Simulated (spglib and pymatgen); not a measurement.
## Pr3(NiGe)4 structure problem

```cif
data_Ge8Ni8Pr6
_chemical_formula_sum 'Pr6 Ni8 Ge8'
_space_group_name_H-M_alt 'Immm'
_space_group_IT_number 71
_space_group_name_Hall '-I 2 2'
_cell_length_a 4.15282
_cell_length_b 4.18793
_cell_length_c 24.15639
_cell_angle_alpha 90.000
_cell_angle_beta 90.000
_cell_angle_gamma 90.000
loop_
_atom_site_label
_atom_site_type_symbol
_atom_site_symmetry_multiplicity
_atom_site_Wyckoff_symbol
_atom_site_fract_x
_atom_site_fract_y
_atom_site_fract_z
_atom_site_occupancy
Pr1 Pr 2 a 0.00000 0.00000 0.00000 1
Pr2 Pr 4 j 0.50000 0.00000 0.14852 1
Ni1 Ni 4 i 0.00000 0.00000 0.45027 1
Ni2 Ni 4 j 0.00000 0.50000 0.19916 1
Ge1 Ge 4 i 0.00000 0.00000 0.24996 1
Ge2 Ge 4 j 0.00000 0.50000 0.09966 1
```

List the strongest reflections for Cu Kα1 radiation (λ = 1.54056 Å).

Simulated powder pattern, Cu Kα1, λ = 1.54056 Å (kinematic, ideal powder, no thermal factors, no anomalous dispersion; the 30 strongest lines at most, above 1 %, up to 2θ = 90°):

```csv
2θ (°),I/Imax (%),hkl
7.31,4.1,(002)
24.09,8.3,(103)
28.18,4.1,(015)
28.32,3.3,(105)
29.56,4.4,(008)
30.28,3.1,(110)
31.20,16,(112)
33.62,49,(017)
33.74,5.2,(107)
33.80,100,(114)
37.78,6.2,(116)
39.96,24,(109)
43.17,29,(020)
43.55,28,(200)
46.75,18,(1 0 11)
53.94,12,(0 1 13)
56.12,22,(217)
60.28,14,(129)
62.99,18,(220)
65.51,13,(1 2 11)
69.94,10,(1 1 16)
71.73,9.9,(2 1 13)
73.06,4.9,(037)
73.16,10,(134)
73.71,10,(314)
77.53,3.2,(309)
79.25,4.5,(0 0 20)
82.26,3.4,(3 0 11)
87.28,3.0,(0 3 13)
89.07,6.0,(237)
```

Coordinates from mp-10221 of the Materials Project (computed, not measured). By spglib and pymatgen, symprec 0.01 Å.
